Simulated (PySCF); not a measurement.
Gas-phase reaction: I₂ + 2 OH = 2 HOI

Computed with PySCF and rigid-rotor harmonic-oscillator thermochemistry at 1 bar. † marks an energy on the PBE0/def2-TZVP geometry and frequencies; other levels use their own. MP2 freezes the core. Open shells (unrestricted): OH (multiplicity 2); the rest are closed-shell singlets. Spin-orbit splitting is ignored; it lowers the true energy and changes the entropy of OH. I: scalar-relativistic def2 core potential, no spin-orbit coupling. MP2 isn't extrapolated to the basis-set limit.

MP2/def2-TZVPP† gives ΔH°(298 K) = -280 kJ.

**Question.** What do PBE0/def2-SVP†, PBE0/def2-TZVP, BLYP/def2-TZVP† give?

**Answer.** PBE0/def2-SVP†: -212 kJ; PBE0/def2-TZVP: -234 kJ; BLYP/def2-TZVP†: -268 kJ. For scale, ΔH°(298 K) is -280 kJ at this level, -253 kJ at ωB97M-V/def2-TZVP†, and runs from -487 to -6 kJ over the 18 levels computed.
